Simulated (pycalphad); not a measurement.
Effect of Ce content in Al-Ce

CALPHAD calculation (pycalphad, COST 507 light-alloy database (1999)), 1 atm. The database dates from 1999; later assessments differ in places, in temperatures and in the compounds included. Amounts are mole fractions of atoms.

| alloy | liquidus (°C) | first solid | solidus (°C) | phases at 627 °C |
|---|---|---|---|---|
| Al-32.68Ce (wt.%) | 1004 | AL11_CEND3L | 624 | liquid 0.70, AL11_CEND3L 0.30 |
| Al-64.18Ce (wt.%) | 1428 | AL2_CEND | 1238 | AL3_CEND 0.92, AL2_CEND 0.08 |
| Al-91.83Ce (wt.%) | … | … | … | … |

Q: Complete the blanks.

A: 
- Al-91.83Ce (wt.%), liquidus (°C): 740
- Al-91.83Ce (wt.%), first solid: AL_CEND
- Al-91.83Ce (wt.%), solidus (°C): 668
- Al-91.83Ce (wt.%), phases at 627 °C: AL_CEND3H 0.74, AL_CEND 0.26

Database names, with the compositions (at.%) that they take in these runs: AL11_CEND3L: Al 79 Ce 21; AL2_CEND: Al 67 Ce 33; AL3_CEND: Al 75 Ce 25; AL_CEND: Al 50 Ce 50; AL_CEND3H: Ce 75 Al 25.
